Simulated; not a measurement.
# Ba3PN (model cell, started as antiperovskite): following an unstable mode, part 3 of 3

Aim: this structure of Ba3PN (model cell, started as antiperovskite) is to be tested for unstable modes, and one is followed downhill.

DFT PBEsol, scalar-relativistic, plane waves, PAW; PAW set soft_1.

So far. Step 5 (Energy along the mode, all amplitudes (two of the runs …): The lowest of the steps tried is at 0.32 Å, 11.1 meV/atom below the parent; the bottom of the well need not coincide with a step. Step 7 (The new phase in its own primitive cell): The largest force component left is 0.80 meV/Å and the pressure is 0.000 GPa, within the tolerances set. The cell now holds 29.76 Å³/atom. The relaxed cell has a = 7.371, c = 9.487 Å (conventional setting).

The structure was built from a prototype and need not be the compound's stable phase.

## Step 8: Modes of the new phase, k-mesh 6×6×6, occupations fixed

A relaxed structure may still be a saddle point, so its zone-centre modes are computed. The response to a homogeneous field gives the Born charges and the dielectric tensor.

The input, input.yaml:

```yaml
crystal:
  lattice:
    - [3.6857483838, 2.1279678215, 3.1622181212]
    - [-3.6857483838, 2.1279678215, 3.1622181212]
    - [0.0, -4.2559356431, 3.1622181212]
  atoms:
    - { symbol: P, position: [0.9678353029, 0.9678353029, 0.9678353029] }
    - { symbol: "N", position: [0.4640037829, 0.4640037829, 0.4640037829] }
    - { symbol: Ba, position: [0.51748266, 0.000530956, 0.51748266] }
    - { symbol: Ba, position: [0.000530956, 0.51748266, 0.51748266] }
    - { symbol: Ba, position: [0.51748266, 0.51748266, 0.000530956] }
kpoints:
  mp_grid: { grid: [6, 6, 6] }
hamiltonian:
  xc: pbesol
  pseudopotentials: { kind: paw, paw: { folder: soft_1 }, xc_functional: pbe }
scf:
  occupations: { method: fixed }
output:
  eigenvalues: true
phonons:
  method: dfpt
  dielectric: true
  rigid_motions: translations
```

Run with:

```console
> dft run input.yaml --threads 4 --pin off --max-ram 16384MiB --backend cpu --events-out ev --progress --plain --runs-dir out
```

Numbers of over 12 decimals in the logs are rounded to 6 here.

Log:

```text
[...]
Crystal: 5 atoms, lattice volume = 148.811 Å³
Basis set: ecut = 420 eV, 2915 PW (Γ), exchange–correlation on 72×72×72 points (8 copies of the dense FFT grid, shifted against one another)
Bands: 25, of which v1, the nominal top of the filled ones, is band 20 counted from 1 (19 counted from 0)
Symmetry: 6 space group operations
k-points: 112 of 216 (irreducible under 1 space group operation, time reversal used)
[...]
SCF iter   1: F=—  HF=-18710.849882 eV  |F-HF|=—  |Δ(HF+E_count)|=         —  Δρ=2.42e-2  dr2=1.93e0  ethr=3.10e-3  ⟨swp⟩=6.3  Hψ=13468  notcnv=0  defer=261
[...]
SCF iter  11: F=-18710.379113 eV  HF=-18710.379113 eV  |F-HF|=3.64e-12  |Δ(HF+E_count)|=  2.18e-11  Δρ=6.30e-8  dr2=9.68e-12  ethr=1.00e-12  ⟨swp⟩=15.8  Hψ=21146  notcnv=0
SCF 1 converged in 11 iterations: F = -18710.379113 eV  dr2 = 9.68e-12
[...]
NSCF: frozen V_eff on 6 k-points
DFPT response loops at Γ: preconditioner auto → Resta (q_TF=auto, 2.192 Å⁻¹)  ε∞=8.0 (no band partly filled); β = 1.00, the filter's whole step (`scf.mixing.beta` (0.50) is not read by the response loops at its default; to damp them type it under 1.00, their step now; it binds the ground state too); Broyden in place of MSR1
── the response to a field inside a basis, on 8×8×8 k-points: an SCF that follows is theirs, and a resumed run solves both again ──
Bands: 21, of which v1, the nominal top of the filled ones, is band 20 counted from 1 (19 counted from 0)
k-points: 60 of 512 (time reversal used)
[...]
Eigensolver: Dense (60 Hₖ)
SCF iter   1: F=—  HF=-18710.366026 eV  |F-HF|=—  |Δ(HF+E_count)|=         —  Δρ=7.63e-5  dr2=2.29e-6  ethr=1.00e-1
[...]
SCF iter   4: F=-18710.366028 eV  HF=-18710.366028 eV  |F-HF|=2.96e-9  |Δ(HF+E_count)|=   7.93e-8  Δρ=2.21e-6  dr2=6.69e-9  ethr=1.95e-9
SCF 1 converged in 4 iterations: F = -18710.366028 eV  dr2 = 6.69e-9
[...]
WARN: field response: ε∞ stands inside a basis, on 8×8×8 points; the force constants stand on the 6×6×6 k-mesh, whose period is 10.51 times the interband length at k = (0.0000, 0.0000, 0.0000), direct gap 1.083 eV, under 14: take them and everything formed from them as unconverged, and compare with a denser kpoints.mp_grid
SCF converged after 11 iterations
Free energy (F): -18710.379113 eV
[...]
Internal energy: -18710.379113 eV  (E = F + TS)
E sigma→0 (E₀):  -18710.379113 eV
Fermi energy:    8.275449 eV
[...]
--- Band table (eV; the first three rows and the last of 112) ---
  k-point 0: bands = [... 16 lower, 7.6233, 8.0426, 8.1279, 8.1279, 9.2112, 9.2112, 9.5133, 9.7879, ... 1 higher]
  k-point 1: bands = [... 16 lower, 7.5612, 7.8680, 8.0281, 8.2075, 9.2584, 9.3209, 9.7520, 10.1378, ... 1 higher]
  k-point 2: bands = [... 16 lower, 7.4556, 7.5014, 7.8882, 8.2709, 9.7235, 9.8548, 10.0748, 11.0065, ... 1 higher]
  k-point 111: bands = [... 16 lower, 6.2262, 7.6904, 7.7750, 7.7750, 10.2825, 10.4982, 10.4982, 10.7730, ... 1 higher]
--- Phonons (Γ-DFPT): 6 representative perturbations + reference, on 112 of 216 k-points (Σ response iterations 19) ---
  k mesh reduced under 1 symmetry operation, with k and −k counted as one. Each operation leaves every solved perturbation unchanged. A smaller set is not considered because the run solves the response to a homogeneous field
  ASR residual: 3.793e-5 → 0.000e0 eV/Å²; symmetrization residual: 4.096e-5 eV/Å²
  ASR residual per site (eV/Å²): 3.76e-5 2.76e-5 3.29e-5 3.29e-5 3.79e-5
[...]
ε∞ (high-frequency dielectric tensor):
       10.428238    -0.000000     0.000000
       -0.000000    10.428238     0.000000
        0.000000     0.000000     8.965436
  softest optical mode at Γ: -41.24 cm⁻¹; the repairs (sum rule, projections) moved no ω² at Γ by more than (3.55 cm⁻¹)²
  Born effective charges Z* (e; rows j = field, columns β = displacement):
    site 0:
        -3.58307   -0.00000   -0.00000
        -0.00000   -3.58307   -0.00000
        -0.00000   -0.00000   -3.30193
    site 1:
        -4.47392    0.00000   -0.00000
         0.00000   -4.47392   -0.00000
         0.00000   -0.00000   -3.33806
    site 2:
         2.92215   -0.40961   -0.61958
        -0.40961    2.44917    0.35772
        -0.34529    0.19935    2.21333
    site 3:
         2.92215    0.40961    0.61958
         0.40961    2.44917    0.35772
         0.34529    0.19935    2.21333
    site 4:
         2.21268    0.00000   -0.00000
         0.00000    3.15865   -0.71543
        -0.00000   -0.39870    2.21333
  Z* charge neutrality: 2.704e-3 e pre-enforcement
  solved inside a basis spanned on kpoints, on 8×8×8 k-points, its susceptibility summed on 10×10×10: ε∞ is read to err by 4.0e-2, Z* by 2.3e-2 e (field_mesh: kpoints solves on kpoints); Z* is corrected for what the basis lacks
  optical modes at Γ without the LO–TO term, one row a degenerate level:
      ω (cm⁻¹)  modes    IR ((D/Å)²/amu)
        -41.24      1             0.0000
         45.73      2             5.9528
         75.57      2            18.3253
        110.07      1             9.2547
        117.94      2             1.1137
        130.26      1             0.0482
        262.00      1            19.7202
        289.98      2            67.4236
  optical modes at Γ + LO–TO along q̂ = [1.0000, 0.0000, 0.0000]:
      ω (cm⁻¹)  modes    IR ((D/Å)²/amu)
        -41.24      1             0.0000
         45.73      1             2.9764
         52.73      1             0.0721
         75.57      1             9.1626
        110.07      1             9.2547
        112.16      1             0.9756
        117.94      1             0.5568
        129.44      1             3.2054
        130.26      1             0.0482
        262.00      1            19.7202
        289.98      1            33.7118
        370.77      1            42.1546
  optical modes at Γ + LO–TO along q̂ = [0.0000, 1.0000, 0.0000]:
      ω (cm⁻¹)  modes    IR ((D/Å)²/amu)
        -41.24      1             0.0000
         45.73      1             2.9764
[...]
130.26      1             0.0482
        262.00      1            19.7202
        289.98      1            33.7118
        370.77      1            42.1546
  optical modes at Γ + LO–TO along q̂ = [0.0000, 0.0000, 1.0000]:
      ω (cm⁻¹)  modes    IR ((D/Å)²/amu)
        -41.24      1             0.0000
         45.73      2             5.9528
         75.57      2            18.3253
        117.94      2             1.1137
        130.06      1             0.0217
        145.30      1             3.1079
        289.98      2            67.4236
        325.73      1            25.8934
```

Wall time 2.1 min (4 threads of Arm Neoverse V2, shared host); peak memory 2.2 GiB; 8.1 min of CPU time.

This step gave:

```yaml
sum_rule_residual_before_enforcement: 3.79e-5 eV/Å²
miss_of_the_charge_sum_rule: 0.002704 e
estimated_error_of_the_dielectric_tensor: 0.03978
estimated_error_of_the_born_charges: 0.02342 e
point_group: 3m
highest_optical_mode_at_the_zone_centre_no_lo_to_term: 290.0 cm⁻¹
lowest_optical_zone_centre_mode: -41.24 cm⁻¹
mean_high_frequency_dielectric_constant: 9.941
largest_born_charge_third_of_the_trace: -4.095 e
top_of_the_zone_centre_spectrum_with_the_field: 370.8 cm⁻¹
```

Patterns of degenerate modes are one choice out of their space. The modes at Γ (shares of kinetic energy by element, %) (negative means imaginary):

| mode | frequency (cm⁻¹) | symmetry | P % | N % | Ba % |
| --- | --- | --- | --- | --- | --- |
| 1 | -41.2 | A2 | 0 | 0 | 100 |
| 2 | 0.0 | acoustic | 7 | 3 | 90 |
| 3 | 0.0 | acoustic | 7 | 3 | 90 |
| 4 | 0.0 | acoustic | 7 | 3 | 90 |
| 5 | 45.7 | E | 14 | 0 | 85 |
| 6 | 45.7 | E | 14 | 0 | 85 |
| 7 | 75.6 | E | 66 | 0 | 34 |
| 8 | 75.6 | E | 66 | 0 | 34 |
| 9 | 110.1 | A1 | 82 | 0 | 18 |
| 10 | 117.9 | E | 12 | 3 | 85 |
| 11 | 117.9 | E | 12 | 3 | 85 |
| 12 | 130.3 | A1 | 11 | 6 | 83 |
| 13 | 262.0 | A1 | 0 | 91 | 9 |
| 14 | 290.0 | E | 0 | 94 | 6 |
| 15 | 290.0 | E | 0 | 94 | 6 |

Displacements in mode 1 (-41.2 cm⁻¹), the largest set to 1:
```
P1   0.00  0.00  0.00
N2   0.00  0.00  0.00
Ba3 -0.50 -0.87  0.00
Ba4 -0.50  0.87  0.00
Ba5  1.00  0.00  0.00
```

Displacements in mode 12 (130.3 cm⁻¹), the largest set to 1:
```
P1   0.00  0.00  0.91
N2   0.00  0.00 -1.00
Ba3  0.59 -0.34 -0.03
Ba4 -0.59 -0.34 -0.03
Ba5  0.00  0.69 -0.03
```

Optical modes at the zone centre, without and with the macroscopic field of the longitudinal modes; each column is sorted by frequency, so a row need not hold one and the same mode. Modes with and without the field, by row:

```
rank among optical modes  no field (cm⁻¹)  q along (1, 0, 0) (cm⁻¹)  q along (0, 0, 1) (cm⁻¹)
                       1            -41.2                     -41.2                     -41.2
                       2             45.7                      45.7                      45.7
                       3             45.7                      52.7                      45.7
                       4             75.6                      75.6                      75.6
                       5             75.6                     110.1                      75.6
                       6            110.1                     112.2                     117.9
                       7            117.9                     117.9                     117.9
                       8            117.9                     129.4                     130.1
                       9            130.3                     130.3                     145.3
                      10              262                       262                       290
                      11              290                       290                       290
                      12              290                     370.8                     325.7
```

Born charge (rows field, columns displacement) (e), principal values of the symmetric part by kind of site:

```csv
atom,atoms with these values,low,middle,high,mean
P1,1,-3.58,-3.58,-3.30,-3.49
N2,1,-4.47,-4.47,-3.34,-4.10
Ba3,3,1.96,2.21,3.42,2.53
```

In full for N2:

```
-4.47  0.00  0.00
 0.00 -4.47  0.00
 0.00  0.00 -3.34
```

High-frequency dielectric tensor:

```
10.43  0.00  0.00
 0.00 10.43  0.00
 0.00  0.00  8.97
```

Transverse modes; imaginary modes are left out. Lines of the infrared spectrum (strongest = 100):

```csv
position (cm⁻¹),label,relative intensity
46,E,8.8
76,E,27
110,A1,14
118,E,1.7
130,A1,0.1
262,A1,29
290,E,100
```

Before it was imposed, the acoustic sum rule was missed by 3.8e-5 eV/Å² and the charge sum rule by 0.0027 e. Small misses are needed for a sound result but don't prove that mesh and cutoff are converged. The lowest optical mode is imaginary, 41.2i cm⁻¹, so the energy falls along it.

The log warns of the k mesh: “the force constants stand on the 6×6×6 k-mesh, whose period is 10.51 times the interband length at k = (0.0000, 0.0000, 0.0000), direct gap 1.083 eV, under 14: take them and everything formed from them as unconverged”.

## Step 9: Outcome

- unstable mode of the parent: q = (0, 0, 0), 227i cm⁻¹
- depth at the lowest point sampled: 11.1 meV/atom
- largest atomic shift at that point: 0.32 Å
- space group reached (within 0.01 Å): R3m
- energy gained over the parent (first relaxation, on the mesh of the frozen mode): 24.9 meV/atom
- volume per atom, phase reached: 29.8 Å³
- gap on the k-mesh, phase reached: 0.936 eV
- lowest optical zone-centre mode, phase reached: -41.2 cm⁻¹
- highest optical mode at the zone centre (no LO-TO term), phase reached: 290 cm⁻¹

**Reading.** Along this mode the structure falls into R3m, 24.9 meV/atom below the parent. At the parent's cell the well is 11.11 meV/atom deep on the steps tried, with its lowest point at a shift of 0.32 Å. Relaxing atoms and cell changes the gain by +13.80 meV/atom against the lowest step (energies at zero smearing). The new phase still has an imaginary mode at the zone centre of its cell, so it is a saddle point on the way to a lower structure. Of the 6 patterns followed to their end from this parent, this one ends 1.60 meV/atom above the lowest, P4mm. Each path keeps the symmetry of its pattern, so a lower phase may lie along a pattern not tried. With the field response the log warns that the k mesh is coarse for the force constants too, so the frequencies may not be converged. With no gap, or one that is small against the smearing, the frequencies hang on the k mesh and the smearing, most of all near Kohn anomalies. Spin-orbit coupling is left out, which can matter for the heavy elements here. The PAW files were made for PBE and serve the other functionals too. The starting cell was built on a prototype and not taken from a measurement, so the phase need not exist.

[Logs are printed without paths, hosts, clocks, repeated set-up lines and the standing remarks that a program may print on its own settings, such as how far it seeks lower states.]

[Hosts, paths, dates, database ids (printed as entryN), source tags and the programs' standing remarks are cut or masked in the printed files.]
